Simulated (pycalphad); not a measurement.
Computed with pycalphad from the COST 507 light-alloy database (1999), at 1 atm. The data set is of 1999 and partly superseded. Amounts are mole fractions of atoms.

Problem. Give the equilibrium state of Al-0.3253Li-6.369Cu (wt.%) at 825 K.

Solution. fcc, fraction 0.949, with 0.32 Li, 4.8 Cu wt.%; liquid, fraction 0.051, with 0.47 Li, 31.5 Cu wt.%.

Problem. Give the equilibrium state of Al-0.3253Li-6.369Cu (wt.%) at 600 K.

Solution. fcc, fraction 0.920, with 0.19 Li, 0.59 Cu wt.%; ALCULI_TB, fraction 0.080, with 1.5 Li, 54.8 Cu wt.%.

Database names, with the compositions (at.%) that they take in these runs: ALCULI_TB: Al 60 Cu 32 Li 8.
